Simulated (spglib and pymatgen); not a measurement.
Space group P-1 (No. 2); a = 5.8116 Å, b = 7.4355 Å, c = 9.8281 Å, α = 84.02°, β = 76.53°, γ = 80.19°

| atom | site | symmetry | x | y | z |
|---|---|---|---|---|---|
| K | 2i | 1 | 0.0051 | 0.3831 | 0.8838 |
| K | 2i | 1 | 0.0418 | 0.1406 | 0.6290 |
| Li | 2i | 1 | 0.7928 | 0.0614 | 0.1033 |
| Li | 2i | 1 | 0.4825 | 0.3277 | 0.6112 |
| Li | 2i | 1 | 0.2002 | 0.1699 | 0.1452 |
| Li | 2i | 1 | 0.5350 | 0.4258 | 0.1287 |
| Li | 2i | 1 | 0.4322 | 0.0502 | 0.3735 |
| Li | 2i | 1 | 0.1871 | 0.4506 | 0.3955 |
| Si | 2i | 1 | 0.8387 | 0.2920 | 0.3514 |
| Si | 2i | 1 | 0.4400 | 0.7867 | 0.1369 |
| O | 2i | 1 | 0.6495 | 0.1683 | 0.4576 |
| O | 2i | 1 | 0.2055 | 0.9226 | 0.0962 |
| O | 2i | 1 | 0.3458 | 0.6167 | 0.2514 |
| O | 2i | 1 | 0.1258 | 0.2074 | 0.3503 |
| O | 2i | 1 | 0.1964 | 0.4995 | 0.5918 |
| O | 2i | 1 | 0.3920 | 0.3177 | 0.0023 |
| O | 2i | 1 | 0.8172 | 0.2884 | 0.1860 |
| O | 2i | 1 | 0.4063 | 0.1085 | 0.7822 |

Primitive lattice vectors (Å):
```
5.8116  0.0000  0.0000
1.2671  7.3268  0.0000
2.2896  0.6435  9.5359
```

Question: Compute the reciprocal basis b1, b2, b3 (a_i·b_j = 2π δ_ij).

Answer: rows in 1/Å:
```
 1.0812  -0.1870  -0.2470
 0.0000   0.8576  -0.0579
 0.0000   0.0000   0.6589
```

Zone volume 0.6109 Å⁻³.

Question: Reduce the Γ-centred 8×6×6 Monkhorst–Pack mesh by symmetry and time reversal: how many points are left?

Answer: 148 of 288.

The structure is the DFT-relaxed one (GGA, GGA+U or r2SCAN) of Materials Project entry mp-1211498. Worked out with spglib and pymatgen to 0.01 Å.
